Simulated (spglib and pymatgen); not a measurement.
## TmZn$_{5}$: a form to analyse

Space group P6₃/mmc (No. 194); a = b = 8.737 Å, c = 8.884 Å, α = β = 90.00°, γ = 120.00°

```tsv
atom	site	symmetry	x	y	z
Tm	6h	mm2	0.1902	0.3804	0.2500
Zn	2a	-3m.	0.0000	0.0000	0.0000
Zn	4f	3m.	0.3333	0.6667	0.0158
Zn	6g	.2/m.	0.5000	0.5000	0.5000
Zn	6h	mm2	0.5676	0.1352	0.2500
Zn	12k	.m.	0.3205	0.1603	0.0932
```

Primitive lattice vectors (Å):
```
 8.7370   0.0000   0.0000
-4.3685   7.5664   0.0000
 0.0000   0.0000   8.8839
```

### Question
Compute the reciprocal basis b1, b2, b3 (a_i·b_j = 2π δ_ij).

### Answer
rows in 1/Å:
```
0.7192  0.4152  0.0000
0.0000  0.8304  0.0000
0.0000  0.0000  0.7073
```

Zone volume 0.4224 Å⁻³.

### Question
Reduce the Γ-centred 6×6×5 Monkhorst–Pack mesh by symmetry and time reversal: how many points are left?

### Answer
21 of 180.

Structure: Materials Project mp-1199856, relaxed with DFT. (spglib and pymatgen; tolerance 0.01 Å.)
